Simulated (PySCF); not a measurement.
Isomers of C3H4O. All species are isolated molecules in the gas phase. One relaxed conformer stands for each flexible species; it need not be the lowest. Strings in code marks are SMILES.

Method: M06-2X/def2-TZVP (PySCF 2.14.0). All candidates: neutral, multiplicity 1. Delta-SCF ions had no search for a lower state. Excitations are Tamm–Dancoff values on a coarser integration grid. The basis has no diffuse functions, so Rydberg states are missing or too high.

```yaml
S1 excitation (TDA): 6.97 eV
vertical ionisation energy (Delta-SCF): 9.30 eV
T1 excitation (TDA): 5.84 eV
```

**Question.** Which member has these values?
A. `CC1=CO1`
B. `CC=C=O`
C. `O=C1CC1`
D. `C1[C@@H]2O[C@H]12`

**Answer.** D, `C1[C@@H]2O[C@H]12`. The others give `O=C1CC1`: 3.62 eV, 9.59 eV, 3.17 eV; `CC1=CO1`: 5.01 eV, 8.17 eV, 3.28 eV; `CC=C=O`: 3.53 eV, 9.16 eV, 3.26 eV
